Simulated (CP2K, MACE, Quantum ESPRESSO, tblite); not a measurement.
# Bulk modulus two ways: SrTiO3/SrZrO3 superlattice along [001] (80 atoms), CP2K double zeta, PBE

The cell holds 80 atoms (16 Sr, 4 Ti, 48 O and 12 Zr). Recipe: cubic perovskite lattice with in-plane constant 4.1 Å; 1 period of SrTiO3 and 3 of SrZrO3 along [001], 2 x 2 in-plane cells; the two parts stretched along z by 0.9207 and 1.0; every coordinate displaced by a Gaussian of 0.03 Å. Then the atoms were relaxed with MACE MP-0b3 medium in the fixed cell.

Calculated with CP2K 2026.2: PBE; DZVP-MOLOPT-SR, GTH-PBE potentials, 800 Ry; k-points Γ. The cell is scaled evenly by ±3 % in volume, and MACE MP-0b3 medium relaxes the atoms at each volume before the single point.

| volume (Å³/atom) | energy less the middle row's (meV/atom) | pressure (GPa) |
| --- | --- | --- |
| 13.106 | 16.359 | 8.275 |
| 13.511 | 0.000 | 3.231 |
| 13.916 | -4.058 | -1.180 |

Task: Find the bulk modulus at the middle volume from the pressures and from the energies, and check the printed pressure against the slope of the energy (1 meV/Å³ = 0.16022 GPa).

**Working.**

The step is h = 0.4053 Å³. From pressures: B = −V dP/dV = 13.511 × (8.275 − (-1.180)) / (2 × 0.4053) = 158 GPa.

From energies: B = V d²E/dV² = 13.511 × (16.359 + (-4.058)) / 0.4053² = 1012 meV/Å³ = 162 GPa.

Slope: P = −dE/dV = −(-4.058 − (16.359)) / (2 × 0.4053) = 25.2 meV/Å³ = 4.04 GPa, against 3.23 GPa printed.

The two moduli agree within 3 %.

A central difference over ±3 % overstates P by about B(1 + B′)(0.03)²/6, some 0.12 GPa for B′ = 4, which is small against the gap found. The atoms follow MACE MP-0b3 medium, so this level's forces do work along the path, which enters the energies but not the printed pressures.

Limits: three points, a static cell at zero temperature, the cell shape held; the modulus is that at 3.2 GPa, not at zero pressure.

Wall times in the study that this comes from, which may hold more runs than are used here (Sr4Zr3TiO12, 80 atoms), on shared hosts:

| program | run | level | k-mesh | basis | hardware | runs | wall time |
| --- | --- | --- | --- | --- | --- | --- | --- |
| Quantum ESPRESSO's pw.x | SCF | PBE | 1×1×1 | – | 2 MPI ranks of AMD EPYC 9R14 (Zen 4) | 3 | 12 to 13 min each |

[Hosts, paths, dates, database ids (printed as entryN), source tags and the programs' standing remarks are cut or masked in the printed files.]

[This study's Quantum ESPRESSO runs used version 7.5.]
